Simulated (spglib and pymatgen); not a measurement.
Total pair distribution g(r) of the ideal crystal, all pairs weighted alike, broadened by a Gaussian of σ = 0.08 Å:

```tsv
r (Å)	g(r)
0.9	0.00
1.0	0.01
1.1	0.28
1.2	1.94
1.3	2.93
1.4	0.95
1.5	0.07
1.6	0.00
1.7	0.00
1.8	0.00
1.9	0.00
2.0	0.02
2.1	0.31
2.2	0.98
2.3	0.80
2.4	0.77
2.5	1.29
2.6	1.65
2.7	1.28
2.8	1.34
2.9	2.27
3.0	1.90
3.1	0.79
3.2	0.69
3.3	0.96
3.4	0.64
3.5	0.54
3.6	0.64
3.7	0.69
3.8	1.07
3.9	1.49
4.0	0.91
4.1	0.47
4.2	1.01
4.3	1.51
4.4	1.31
4.5	0.89
4.6	0.65
4.7	0.81
4.8	0.91
4.9	1.10
5.0	1.66
5.1	1.37
5.2	0.76
5.3	0.61
5.4	0.76
5.5	1.06
5.6	1.10
5.7	0.92
5.8	1.00
5.9	1.11
6.0	1.24
```

Task: To which candidate does the pair distribution belong?
(A) PrCO4, Pnma (No. 62), a = 7.4405 Å, b = 5.0066 Å, c = 8.1791 Å, α = β = γ = 90.00°
(B) Pr(BO2)3, C2/c (No. 15), a = 9.8443 Å, b = 8.1403 Å, c = 6.3978 Å, α = γ = 90.00°, β = 126.60°
(C) Pr2WC2, P4₂/mnm (No. 136), a = b = 5.8332 Å, c = 10.5328 Å, α = β = γ = 90.00°
(D) Pr2Se2O, P2₁/c (No. 14), a = 8.9198 Å, b = 7.3878 Å, c = 7.3959 Å, α = γ = 90.00°, β = 99.82°

Result: A, PrCO4, Pnma (No. 62), a = 7.4405 Å, b = 5.0066 Å, c = 8.1791 Å, α = β = γ = 90.00°

Other candidates: Pr2WC2, DFT-relaxed, Materials Project mp-568326; Pr2Se2O, DFT-relaxed, Materials Project mp-10925; Pr(BO2)3, DFT-relaxed, Materials Project mp-11183.

Structure: Materials Project mp-1191029, relaxed with DFT. Analysis: spglib and pymatgen, 0.01 Å.
